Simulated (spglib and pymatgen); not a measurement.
Simulated powder pattern, Cu Kα, λ = 1.54184 Å (kinematic, ideal powder, no thermal factors, no anomalous dispersion; the 14 strongest lines at most, above 1 %, up to 2θ = 90°):

```json
[
 {"2θ (°)": "21.09", "I/Imax (%)": "21"},
 {"2θ (°)": "34.51", "I/Imax (%)": "66"},
 {"2θ (°)": "36.12", "I/Imax (%)": "61"},
 {"2θ (°)": "40.80", "I/Imax (%)": "50"},
 {"2θ (°)": "41.51", "I/Imax (%)": "100"},
 {"2θ (°)": "42.90", "I/Imax (%)": "39"},
 {"2θ (°)": "42.95", "I/Imax (%)": "19"},
 {"2θ (°)": "61.83", "I/Imax (%)": "12"},
 {"2θ (°)": "62.88", "I/Imax (%)": "24"},
 {"2θ (°)": "66.61", "I/Imax (%)": "24"},
 {"2θ (°)": "67.62", "I/Imax (%)": "19"},
 {"2θ (°)": "69.13", "I/Imax (%)": "12"},
 {"2θ (°)": "72.77", "I/Imax (%)": "22"},
 {"2θ (°)": "76.65", "I/Imax (%)": "19"}
]
```

Question: To which candidate does the pattern belong?
A. DyFeC2, Amm2 (No. 38), a = 3.6123 Å, b = 4.5262 Å, c = 5.9640 Å, α = β = γ = 90.00°
B. HoFeCo, Imma (No. 74), a = 5.1867 Å, b = 5.2162 Å, c = 6.9693 Å, α = β = γ = 90.00°
C. Dy(FeGe)2, I4/mmm (No. 139), a = b = 3.9095 Å, c = 10.8466 Å, α = β = γ = 90.00°
D. Dy2FeCo3, R-3m, hexagonal axes (No. 166), a = b = 5.1983 Å, c = 11.9307 Å, α = β = 90.00°, γ = 120.00°

Answer: D, Dy2FeCo3, R-3m, hexagonal axes (No. 166), a = b = 5.1983 Å, c = 11.9307 Å, α = β = 90.00°, γ = 120.00°

Other candidates: DyFeC2, DFT-relaxed, Materials Project mp-1018065; HoFeCo, DFT-relaxed, Materials Project mp-1223978; Dy(FeGe)2, DFT-relaxed, Materials Project mp-21426.

The structure is the DFT-relaxed one (GGA, GGA+U or r2SCAN) of Materials Project entry mp-1225366. Analysis: spglib and pymatgen, 0.01 Å.
